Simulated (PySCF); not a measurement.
HCl$_{5}$Si$_{2}$, charge +1, doublet, at a GFN2-xTB geometry (a state made from the parent by changing its charge; the spin is typed, not shown lowest). Base run: DF-PBE0/6-31G run with PySCF.

The PySCF input:
```python
from pyscf import gto, scf, dft

mol = gto.M(
    atom='''
Cl    1.79177327   -1.98494557    0.64278414
Si    1.58922965   -0.26487060   -0.29501279
Cl    2.33530489    1.32988122    0.58775980
Si   -1.11758179    0.17903862   -0.23807419
Cl   -1.51182943    0.23555507    1.70289025
Cl   -1.28285280    1.90810671   -1.18913564
Cl   -1.82382338   -1.39935627   -1.20312081
H     1.75119653   -0.31545246   -1.73680415
''',
    basis='6-31g',
    charge=1,
    spin=1,
    verbose=5,
)

mf = dft.UKS(mol)
mf.xc = 'pbe0'
mf = mf.density_fit(auxbasis='def2-universal-jkfit')
mf.kernel()
mf.analyze()
```

The base run was repeated with changes; each row names its change, and settings that it needs were set with it.

| change | basis functions | E (Eh) | HOMO (eV) |
|---|---|---|---|
| base | 93 | -2879.09879 | -13.15 |
| basis = ANO-RCC-VDZP; relativity = spin-free X2C (without mf = mf.density_fit(auxbasis='def2-universal-jkfit')) | 131 | -2887.93074 | -12.73 |
| basis = ANO-RCC-VDZP; relativity = spin-free X2C; nucleus = Gaussian (with nucmod='G'; without mf = mf.density_fit(auxbasis='def2-universal-jkfit')) | 131 | -2887.92791 | -12.73 |
| basis = cc-pVDZ-DK; relativity = none (without mf = mf.density_fit(auxbasis='def2-universal-jkfit')) | 131 | -2877.53386 | -12.76 |
| basis = ANO-RCC-VDZP; relativity = none (without mf = mf.density_fit(auxbasis='def2-universal-jkfit')) | 131 | -2877.43340 | -12.77 |
| basis = cc-pVDZ-DK; relativity = spin-free X2C; nucleus = Gaussian (with nucmod='G'; without mf = mf.density_fit(auxbasis='def2-universal-jkfit')) | 131 | -2887.80404 | -12.72 |
| basis = cc-pVDZ-DK; relativity = spin-free X2C (without mf = mf.density_fit(auxbasis='def2-universal-jkfit')) | 131 | -2887.80679 | -12.72 |
| basis = x2c-SVPall; relativity = none (without mf = mf.density_fit(auxbasis='def2-universal-jkfit')) | 131 | -2877.57018 | -12.77 |
| basis = x2c-SVPall; relativity = spin-free X2C; nucleus = Gaussian (with nucmod='G'; without mf = mf.density_fit(auxbasis='def2-universal-jkfit')) | 131 | -2886.79390 | -12.75 |
| basis = x2c-SVPall; relativity = spin-free X2C (without mf = mf.density_fit(auxbasis='def2-universal-jkfit')) | 131 | -2886.79636 | -12.75 |

Total energies compare only within one method and basis.

Open shells are given as the SCF converged; they aren't shown to be the lowest states, and a large step between rows can be another state.

Basis sets contracted for a relativistic Hamiltonian are a mismatch without it, so the rows without relativity aren't non-relativistic limits. No row has spin-orbit coupling; sets with core potentials leave out the core electrons.
